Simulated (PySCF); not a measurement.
C₄H₆N₂. Atoms are numbered in the order given.

```xyz
12

N      2.5252     0.8247    -0.5862
C      1.7791     0.0332    -0.1403
C      0.8930    -0.9384     0.4195
C     -0.4568    -0.8786     0.3003
C     -1.2313     0.1793    -0.4270
N     -2.3807     0.6005     0.3695
H      1.3676    -1.7696     0.9665
H     -1.0668    -1.6613     0.7823
H     -0.5368     0.9917    -0.7570
H     -1.6201    -0.2862    -1.3627
H     -2.9957     1.2034    -0.1894
H     -2.0633     1.1727     1.1622
```
Charge 0, spin multiplicity 1.

Geometry optimised at PBE-D3(BJ)/def2-SVP. One conformer was computed; it need not be the lowest.

The numbers are results of PBE-D3(BJ)/def2-SVP (PySCF), not measurements.

No scaling factor is applied to the harmonic values.

| mode | ν (cm⁻¹) | IR (km/mol) | moving atoms (share of kinetic energy) |
|---|---|---|---|
| 1 | 69 | 4.1 | N 46 %, H 28 %, C 26 % |
| 2 | 136 | 7.4 | N 50 %, C 33 %, H 17 % |
| 3 | 224 | 13.2 | C 46 %, H 32 %, N 22 % |
| 4 | 290 | 38.1 | H 73 %, C 18 %, N 8 % |
| 5 | 342 | 1.3 | C 60 %, H 26 %, N 14 % |
| 6 | 410 | 13.5 | C 53 %, N 27 %, H 20 % |
| 7 | 550 | 4.6 | C 63 %, H 27 %, N 10 % |
| 8 | 668 | 2.1 | C 72 %, H 15 %, N 12 % |
| 9 | 734 | 28.7 | H 60 %, C 37 % |
| 10 | 795 | 155.0 | H 78 %, N 16 % |
| 11 | 867 | 3.7 | C 48 %, H 48 % |
| 12 | 926 | 0.7 | C 46 %, H 34 %, N 20 % |
| 13 | 964 | 1.8 | H 78 %, C 22 % |
| 14 | 1047 | 13.7 | C 53 %, H 31 %, N 16 % |
| 15 | 1095 | 4.7 | H 50 %, C 31 %, N 19 % |
| 16 | 1120 | 12.3 | H 79 %, C 17 % |
| 17 | 1179 | 0.8 | H 81 %, C 17 % |
| 18 | 1278 | 5.5 | H 80 %, C 15 % |
| 19 | 1314 | 2.7 | H 73 %, C 22 % |
| 20 | 1380 | 13.2 | H 55 %, C 42 % |
| 21 | 1409 | 4.9 | H 93 % |
| 22 | 1585 | 17.5 | H 91 % |
| 23 | 1646 | 9.0 | C 93 % |
| 24 | 2261 | 15.5 | C 63 %, N 37 % |
| 25 | 2897 | 35.4 | H 94 % |
| 26 | 2961 | 10.2 | H 91 %, C 9 % |
| 27 | 3102 | 1.6 | H 92 % |
| 28 | 3118 | 2.0 | H 91 %, C 9 % |
| 29 | 3417 | 1.3 | H 96 % |
| 30 | 3501 | 2.4 | H 92 %, N 8 % |
